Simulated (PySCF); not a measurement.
Gas-phase reaction: C2F6 ⇌ F + C2F5

Method: PySCF energies plus ideal-gas RRHO corrections (1 bar). † marks an energy on the PBE0/def2-TZVP geometry and frequencies; other levels use their own. MP2 freezes the core. 6-31G* has spherical d functions here. Open shells (unrestricted): F (multiplicity 2, electronic degeneracy 6), C2F5 (multiplicity 2); the rest are closed-shell singlets. Spin-orbit splitting is ignored; it lowers the true energy and changes the entropy of F. B3LYP is the form with VWN-RPA correlation. C2F5: computed as isolated molecules; such fragments, hydroxides, amides, oligomers or adducts are transient or little studied in the gas. MP2 isn't extrapolated to the basis-set limit; its ΔH°(298 K) is 537.9 kJ in def2-SVP and 546.5 kJ in def2-TZVPP. The harmonic model lacks anharmonicity and excited electronic states, which grow with temperature; levels with a mode under 35 cm⁻¹ are left out. Internal rotation in C2F6, C2F5 is treated as a harmonic vibration of one conformer, which makes the entropy rough.

```json
[
 {"level": "B3LYP/def2-TZVP†", "ΔE electronic, kJ": "505", "ΔH°(298 K), kJ": "496", "ΔS°(298 K), J/K": "169", "ΔG°(1000 K), kJ": "325"},
 {"level": "BLYP/def2-TZVP†", "ΔE electronic, kJ": "505", "ΔH°(298 K), kJ": "497", "ΔS°(298 K), J/K": "169", "ΔG°(1000 K), kJ": "325"},
 {"level": "HF/6-31G*", "ΔE electronic, kJ": "369", "ΔH°(298 K), kJ": "359", "ΔS°(298 K), J/K": "171", "ΔG°(1000 K), kJ": "186"},
 {"level": "HF/def2-TZVP†", "ΔE electronic, kJ": "354", "ΔH°(298 K), kJ": "346", "ΔS°(298 K), J/K": "169", "ΔG°(1000 K), kJ": "174"},
 {"level": "MP2/def2-TZVPP†", "ΔE electronic, kJ": "555", "ΔH°(298 K), kJ": "547", "ΔS°(298 K), J/K": "169", "ΔG°(1000 K), kJ": "375"},
 {"level": "PBE/def2-TZVP†", "ΔE electronic, kJ": "532", "ΔH°(298 K), kJ": "523", "ΔS°(298 K), J/K": "169", "ΔG°(1000 K), kJ": "352"},
 {"level": "PBE0/def2-TZVP", "ΔE electronic, kJ": "514", "ΔH°(298 K), kJ": "506", "ΔS°(298 K), J/K": "169", "ΔG°(1000 K), kJ": "334"},
 {"level": "r2SCAN/def2-TZVP†", "ΔE electronic, kJ": "517", "ΔH°(298 K), kJ": "509", "ΔS°(298 K), J/K": "169", "ΔG°(1000 K), kJ": "337"},
 {"level": "LDA/def2-TZVP†", "ΔE electronic, kJ": "640", "ΔH°(298 K), kJ": "632", "ΔS°(298 K), J/K": "169", "ΔG°(1000 K), kJ": "460"},
 {"level": "ωB97X-V/def2-TZVP†", "ΔE electronic, kJ": "530", "ΔH°(298 K), kJ": "522", "ΔS°(298 K), J/K": "169", "ΔG°(1000 K), kJ": "350"}
]
```
ΔH° is lowest at HF/def2-TZVP† and highest at LDA/def2-TZVP†. No reference value is set beside these.
